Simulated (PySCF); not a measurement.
Cl2H2NTi, neutral, multiplicity 2. Atoms are numbered in the order given.

```xyz
6

Ti     0.0000     0.0000     0.2404
Cl     0.0000     1.9807    -0.7452
Cl     0.0000    -1.9807    -0.7452
N      0.0000     0.0000     2.0967
H      0.0000    -0.8337     2.6860
H      0.0000     0.8337     2.6860
```
Charge 0, spin multiplicity 2.

The structure is a stationary point at r2SCAN-D4/def2-SVP. The multiplicity is an assumed one; no other spin state was optimised. The isomer is the one that the SMILES or the coordinates give; other isomers of the formula were not compared. The values are those of a single conformer.

Computed with PBE/def2-TZVPD run with PySCF.

Mulliken values depend strongly on the basis, most of all with diffuse functions as here. ESP charges are fitted to the potential on shells at 1.4 to 2.0 van der Waals radii. Atomic charges (e):

```
atom  Mulliken  ESP fit  meta-Löwdin  Mulliken spin
----  --------  -------  -----------  -------------
Ti1       1.11     0.53         0.98           1.09
Cl2      -0.38    -0.21        -0.40          -0.03
Cl3      -0.38    -0.21        -0.40          -0.03
N4       -0.62    -0.84        -0.66          -0.04
H5        0.14     0.36         0.24           0.00
H6        0.14     0.36         0.24           0.00
```
